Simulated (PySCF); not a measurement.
Gas-phase reaction: 2 GaCl2 + 5 Br2 → 2 GaBr3 + 4 BrCl

Energies from PySCF (xtb for GFN2), thermal terms from the rigid-rotor harmonic-oscillator model, ideal gas at 1 bar. † marks an energy on the PBE0/def2-TZVP geometry and frequencies; other levels use their own. MP2 freezes the core. 6-31G* has spherical d functions here. Open shells (unrestricted): GaCl2 (multiplicity 2); the rest are closed-shell singlets. GFN2 has no spin-polarisation term. B3LYP is the form with VWN-RPA correlation. Br, Ga: all electrons, no relativistic terms. GaCl2: computed as isolated molecules; such fragments, hydroxides, amides, oligomers or adducts are transient or little studied in the gas. MP2 isn't extrapolated to the basis-set limit.

```tsv
level	ΔH°(298 K), kJ
B3LYP/6-31G*	?
BLYP/def2-TZVP†	-323
GFN2-xTB	?
MP2/def2-SVP†	?
MP2/def2-TZVPP†	-461
PBE/def2-SVP	-347
PBE/def2-TZVP†	?
PBE0/def2-SVP†	-375
LDA/def2-TZVP†	-422
ωB97M-V/def2-TZVP†	-408
ωB97X-V/def2-TZVP†	-423
```

Q: What belongs in the gaps?

A: 
- B3LYP/6-31G*, ΔH°(298 K), kJ: -328
- GFN2-xTB, ΔH°(298 K), kJ: -274
- MP2/def2-SVP†, ΔH°(298 K), kJ: -438
- PBE/def2-TZVP†, ΔH°(298 K), kJ: -364
